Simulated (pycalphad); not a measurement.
Computed with pycalphad from the COST 507 light-alloy database (1999), at 1 atm. The data set is of 1999 and partly superseded.

Molar enthalpy of Zn-0.28Sn (at.%) in equilibrium (SER reference):

| T (K) | H (kJ/mol) | phases |
|---|---|---|
| 850 | 23.10 | liquid |
| 820 | 22.16 | liquid |
| 790 | 21.22 | liquid |
| 760 | 20.28 | liquid |
| 730 | 19.34 | liquid |
| 710 | 18.72 | liquid |
| 700 | 18.40 | liquid |
| 670 | 10.39 | hcp (Zn) + liquid |
| 640 | 9.35 | hcp (Zn) + liquid |
| 610 | 8.48 | hcp (Zn) + liquid |
| 580 | 7.61 | hcp (Zn) + liquid |
| 550 | 6.76 | hcp (Zn) + liquid |
| 520 | 5.92 | hcp (Zn) + liquid |
| 490 | 5.08 | hcp (Zn) + liquid |
| 470 | 4.51 | hcp (Zn) + bct (Sn) |
| 460 | 4.24 | hcp (Zn) + bct (Sn) |
| 430 | 3.43 | hcp (Zn) + bct (Sn) |
| 400 | 2.63 | hcp (Zn) + bct (Sn) |
| 370 | 1.85 | hcp (Zn) + bct (Sn) |
| 340 | 1.07 | hcp (Zn) + bct (Sn) |
| 310 | 0.30 | hcp (Zn) + bct (Sn) |

Cooling from 700 K to 470 K, across the freezing range, releases 13.9 kJ/mol, or 212 J/g. The slope is 31 J/(mol K) in the liquid and 27 J/(mol K) just below the solidus, where it includes any heat of precipitation. Liquidus 691 K, solidus 472 K. Changes were sought between steps of 10 K, so a narrower field can be missed.
